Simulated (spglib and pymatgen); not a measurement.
# Na2Hf2O5 in P4/mmm

Space group P4/mmm (No. 123); a = 3.950 Å, b = 3.950 Å, c = 7.948 Å, α = 90.00°, β = 90.00°, γ = 90.00°

```
atom  site  symmetry       x       y       z
----  ----  --------  ------  ------  ------
Na      1a     4/mmm  0.0000  0.0000  0.0000
Na      1b     4/mmm  0.0000  0.0000  0.5000
Hf      2h       4mm  0.5000  0.5000  0.2516
O       4i      2mm.  0.0000  0.5000  0.1995
O       1d     4/mmm  0.5000  0.5000  0.5000
```

Problem. What layers does a cut along (110) meet, and what is the surface unit cell?

Solution. Surface mesh 5.586 Å × 7.948 Å, angle 90.0°, area 44.40 Å². The stacking repeats (up to a lateral shift) every 2.793 Å. Layers (atoms within 0.1 Å grouped), per mesh:

```tsv
layer	height (Å)	atoms	formal charge	gap to next (Å)
1	0.00	O4	-8	1.40
2	1.40	Na2 Hf2 O	+8	1.40
```

With formal charges Na +1, Hf +4, O -2: every repeat unit of whole layers carries a dipole, Tasker type III (polar); the ideal cut needs charge compensation.

The structure is the DFT-relaxed one (GGA, GGA+U or r2SCAN) of Materials Project entry mp-865500. (spglib and pymatgen; tolerance 0.01 Å.)
